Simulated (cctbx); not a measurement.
# Reading a Patterson map

Space group C2/m (no. 12), a = 12.4730 Å, b = 6.7570 Å, c = 8.5560 Å, α = 90.00°, β = 130.74°, γ = 90.00°, content Br16 Cr4.

The data are simulated with cctbx, not measured: Cu Kα, λ = 1.54184 Å, to d = 0.83 Å, 50 % of the full sphere, strongest reflection 40000 counts, noise from counting, a 3 % proportional error and a noise floor of 4 counts (s.d.); no absorption.

Patterson synthesis from sharpened amplitudes, origin scaled to 1000:

```text
Patterson group C 1 2/m 1
      u       v       w   height  length (A)
  0.000   0.000   0.000   1000.0     0.00
  0.000   0.500   0.000    685.1     3.38
  0.250   0.250   0.500    478.8     3.67
  0.168   0.250   0.867    391.4     3.41
  0.053   0.500   0.597    269.6     5.17
  0.074   0.000   0.624    263.4     3.88
  0.028   0.000   0.292    164.6     2.29
  0.109   0.500   0.667    121.6     5.15
  0.187   0.270   0.157    109.8     2.54
  0.025   0.500   0.290    108.2     4.08
  0.174   0.000   0.023     69.0     2.05
  0.222   0.147   0.573     63.8     5.93
  0.011   0.424   0.887     63.6     3.06
  0.097   0.117   0.095     63.3     1.21
```

Q: Assign the vectors.

A peak at u stands for all pairs with xi − xj = u, with weight Σ ZiZj against Σ Z² = 21904 at the origin. Peak heights follow these weights only roughly, since form factors, motion and series ripples differ, all vectors within 0.55 Å of a peak are counted as merged into it though the farther ones add only part of their weight, and F(000) is left out, which lowers the whole map:

| u | v | w | shortest length (Å) | height | 1000 ΣZiZj/ΣZ² | pairs in the cell |
| --- | --- | --- | --- | --- | --- | --- |
| 0.000 | 0.500 | 0.000 | 3.38 | 685 | 895 | 16 × Br–Br |
| 0.250 | 0.250 | 0.500 | 3.67 | 479 | 895 | 16 × Br–Br |
| 0.168 | 0.250 | 0.867 | 3.41 | 391 | 447 | 8 × Br–Br |
| 0.053 | 0.500 | 0.597 | 4.23 | 270 | 336 | 6 × Br–Br |
| 0.074 | 0.000 | 0.624 | 3.88 | 263 | 447 | 8 × Br–Br |
| 0.028 | 0.000 | 0.292 | 2.29 | 165 | 307 | 8 × Br–Cr |
| 0.109 | 0.500 | 0.667 | 3.71 | 122 | 224 | 4 × Br–Br |
| 0.187 | 0.270 | 0.157 | 2.55 | 110 | 307 | 8 × Br–Cr |
| 0.025 | 0.500 | 0.290 | 4.08 | 108 | 307 | 8 × Br–Cr |
| 0.174 | 0.000 | 0.023 | 2.05 | 69 | 0 | none within 0.55 Å |

The table stops at ten peaks or at a height of 45, below which ripples compete. In the model behind the data Br, the heaviest element, has 3 independent sites: (0.3239, 1/2, 0.8552), (0.7126, 0, 0.1840) and (0.9752, 0.2592, 0.7030), up to an allowed shift of origin; the Br–Br vectors are differences of these positions and their symmetry mates. The whole model:

| atom | mult. | x | y | z | Ueq (Å²) |
| --- | --- | --- | --- | --- | --- |
| Br1 | 4 | 0.3239 | 1/2 | 0.8552 | 0.0172 |
| Br2 | 4 | 0.7126 | 0 | 0.1840 | 0.0226 |
| Br3 | 8 | 0.9752 | 0.2592 | 0.7030 | 0.0170 |
| Cr1 | 4 | 0 | 0.2956 | 0 | 0.0384 |

The model was made for the exercise: a known structure type with other elements put in, its volume estimated, not relaxed; displacement parameters are assumed.

Measured cost: 0.4 s on 1 thread of Arm Neoverse N1, shared host (cctbx, Patterson map, CrBr4).

[Logs are printed without paths, hosts, clocks, repeated set-up lines and the standing remarks that a program may print on its own settings, such as how far it seeks lower states.]
